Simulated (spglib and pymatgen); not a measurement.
Simulated powder pattern, Co Kα, λ = 1.79026 Å (kinematic, ideal powder, no thermal factors, no anomalous dispersion; the 14 strongest lines at most, above 1 %, up to 2θ = 90°):

```csv
2θ (°),I/Imax (%)
20.53,26
26.70,34
30.09,100
31.21,12
32.77,11
33.75,63
35.20,45
39.97,17
42.80,20
49.32,24
51.82,19
55.02,10.0
59.12,14
61.99,15
```

Task: To which candidate does the pattern belong?
A. TaS2, R3m, hexagonal axes (No. 160), a = b = 3.3376 Å, c = 18.9852 Å, α = β = 90.00°, γ = 120.00°
B. Cs2S3, Cmc2₁ (No. 36), a = 7.7521 Å, b = 11.0520 Å, c = 8.2140 Å, α = β = γ = 90.00°
C. MgS, Fm-3m (No. 225), a = b = c = 5.2088 Å, α = β = γ = 90.00°
D. BeS, F-43m (No. 216), a = b = c = 4.8703 Å, α = β = γ = 90.00°

Result: B, Cs2S3, Cmc2₁ (No. 36), a = 7.7521 Å, b = 11.0520 Å, c = 8.2140 Å, α = β = γ = 90.00°

Other candidates: BeS, DFT-relaxed, Materials Project mp-422; MgS, DFT-relaxed, Materials Project mp-1315; TaS2, DFT-relaxed, Materials Project mp-10014.

The structure is the DFT-relaxed one (GGA, GGA+U or r2SCAN) of Materials Project entry mp-1079600. (spglib and pymatgen; tolerance 0.01 Å.)
